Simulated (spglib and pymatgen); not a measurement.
## PrB4 structure problem

```cif
data_B16Pr4
_chemical_formula_sum 'Pr4 B16'
_space_group_name_H-M_alt 'P4/mbm'
_space_group_IT_number 127
_space_group_name_Hall '-P 4 2ab'
_cell_length_a 7.27331
_cell_length_b 7.27331
_cell_length_c 4.14631
_cell_angle_alpha 90.000
_cell_angle_beta 90.000
_cell_angle_gamma 90.000
loop_
_atom_site_label
_atom_site_type_symbol
_atom_site_symmetry_multiplicity
_atom_site_Wyckoff_symbol
_atom_site_fract_x
_atom_site_fract_y
_atom_site_fract_z
_atom_site_occupancy
Pr1 Pr 4 g 0.18297 0.31703 0.00000 1
B1 B 8 j 0.17324 0.03875 0.50000 1
B2 B 4 e 0.00000 0.00000 0.20557 1
B3 B 4 h 0.41153 0.08847 0.50000 1
```

Problem. Compute the powder pattern for Fe Kα radiation (λ = 1.93735 Å).

Solution. Simulated powder pattern, Fe Kα, λ = 1.93735 Å (kinematic, ideal powder, no thermal factors, no anomalous dispersion; the 30 strongest lines at most, above 1 %, up to 2θ = 90°):

```json
[
 {"2θ (°)": "21.71", "d (Å)": "5.143", "I/Imax (%)": "1.8", "hkl": "(110)"},
 {"2θ (°)": "27.02", "d (Å)": "4.146", "I/Imax (%)": "57", "hkl": "(001)"},
 {"2θ (°)": "30.90", "d (Å)": "3.637", "I/Imax (%)": "38", "hkl": "(200)"},
 {"2θ (°)": "34.65", "d (Å)": "3.253", "I/Imax (%)": "76", "hkl": "(210)"},
 {"2θ (°)": "34.93", "d (Å)": "3.228", "I/Imax (%)": "4.8", "hkl": "(111)"},
 {"2θ (°)": "41.50", "d (Å)": "2.734", "I/Imax (%)": "56", "hkl": "(201)"},
 {"2θ (°)": "44.26", "d (Å)": "2.572", "I/Imax (%)": "10", "hkl": "(220)"},
 {"2θ (°)": "44.48", "d (Å)": "2.559", "I/Imax (%)": "100", "hkl": "(211)"},
 {"2θ (°)": "49.82", "d (Å)": "2.300", "I/Imax (%)": "12", "hkl": "(310)"},
 {"2θ (°)": "52.62", "d (Å)": "2.185", "I/Imax (%)": "15", "hkl": "(221)"},
 {"2θ (°)": "55.71", "d (Å)": "2.073", "I/Imax (%)": "16", "hkl": "(002)"},
 {"2θ (°)": "57.40", "d (Å)": "2.017", "I/Imax (%)": "2.7", "hkl": "(320)"},
 {"2θ (°)": "57.58", "d (Å)": "2.011", "I/Imax (%)": "17", "hkl": "(311)"},
 {"2θ (°)": "60.50", "d (Å)": "1.923", "I/Imax (%)": "1.6", "hkl": "(112)"},
 {"2θ (°)": "64.55", "d (Å)": "1.814", "I/Imax (%)": "3.0", "hkl": "(321)"},
 {"2θ (°)": "65.07", "d (Å)": "1.801", "I/Imax (%)": "14", "hkl": "(202)"},
 {"2θ (°)": "66.61", "d (Å)": "1.764", "I/Imax (%)": "29", "hkl": "(410)"},
 {"2θ (°)": "67.30", "d (Å)": "1.748", "I/Imax (%)": "25", "hkl": "(212)"},
 {"2θ (°)": "68.81", "d (Å)": "1.714", "I/Imax (%)": "12", "hkl": "(330)"},
 {"2θ (°)": "73.28", "d (Å)": "1.623", "I/Imax (%)": "33", "hkl": "(411)"},
 {"2θ (°)": "73.77", "d (Å)": "1.614", "I/Imax (%)": "3.0", "hkl": "(222)"},
 {"2θ (°)": "75.39", "d (Å)": "1.584", "I/Imax (%)": "15", "hkl": "(331)"},
 {"2θ (°)": "77.96", "d (Å)": "1.540", "I/Imax (%)": "4.2", "hkl": "(312)"},
 {"2θ (°)": "84.13", "d (Å)": "1.446", "I/Imax (%)": "1.9", "hkl": "(322)"},
 {"2θ (°)": "88.99", "d (Å)": "1.382", "I/Imax (%)": "2.6", "hkl": "(003)"},
 {"2θ (°)": "89.77", "d (Å)": "1.373", "I/Imax (%)": "3.9", "hkl": "(431)"}
]
```

Coordinates from mp-12569 of the Materials Project (computed, not measured). (spglib and pymatgen; tolerance 0.01 Å.)
